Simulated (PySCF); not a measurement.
Gas-phase reaction: 2 SiHF + 3 SiH4 = SiH2F2 + 2 Si2H6

Energies from PySCF, thermal terms from the rigid-rotor harmonic-oscillator model, ideal gas at 1 bar. † marks an energy on the PBE0/def2-TZVP geometry and frequencies. CCSD(T) freezes the core. All species are closed-shell singlets. SiHF: computed as isolated molecules; such fragments, hydroxides, amides, oligomers or adducts are transient or little studied in the gas. CCSD(T) isn't extrapolated to the basis-set limit.

ωB97M-V/def2-TZVP† gives ΔH°(298 K) = -386 kJ.

### Question
What do CCSD(T)/def2-TZVPP†, ωB97X-V/def2-TZVP†, M06-2X/def2-TZVP† give?

### Answer
CCSD(T)/def2-TZVPP†: -401 kJ; ωB97X-V/def2-TZVP†: -428 kJ; M06-2X/def2-TZVP†: -404 kJ. For scale, ΔH°(298 K) is -386 kJ at this level, -428 kJ at ωB97X-V/def2-TZVP†, and runs from -473 to -342 kJ over the 19 levels computed.
